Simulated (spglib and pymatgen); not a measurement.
Space group Pnma (No. 62); a = 7.0991 Å, b = 5.1598 Å, c = 8.1188 Å, α = 90.00°, β = 90.00°, γ = 90.00°

```tsv
atom	site	symmetry	x	y	z
Ni	4c	.m.	0.0921	0.2500	0.6281
Ni	8d	1	0.2356	0.5040	0.3764
Sn	4c	.m.	0.0605	0.7500	0.0960
Sn	4c	.m.	0.4042	0.2500	0.1408
```

The cell is strained by +2 % along [010]; perpendicular directions and fractional coordinates are kept.

Which space group has the crystal after this change?

Orthorhombic, point group mmm (order 8, from 8), Pearson symbol oP20. Sites in one of the equivalent settings:

Space group Pnma (No. 62); a = 7.099 Å, b = 5.263 Å, c = 8.119 Å, α = β = γ = 90.00°

| atom | site | symmetry | x | y | z |
|---|---|---|---|---|---|
| Ni | 4c | .m. | 0.0921 | 0.2500 | 0.6281 |
| Ni | 8d | 1 | 0.2356 | 0.5040 | 0.3764 |
| Sn | 4c | .m. | 0.0605 | 0.7500 | 0.0960 |
| Sn | 4c | .m. | 0.4042 | 0.2500 | 0.1408 |

Coordinates from mp-669720 of the Materials Project (computed, not measured). (spglib and pymatgen; tolerance 0.01 Å.)
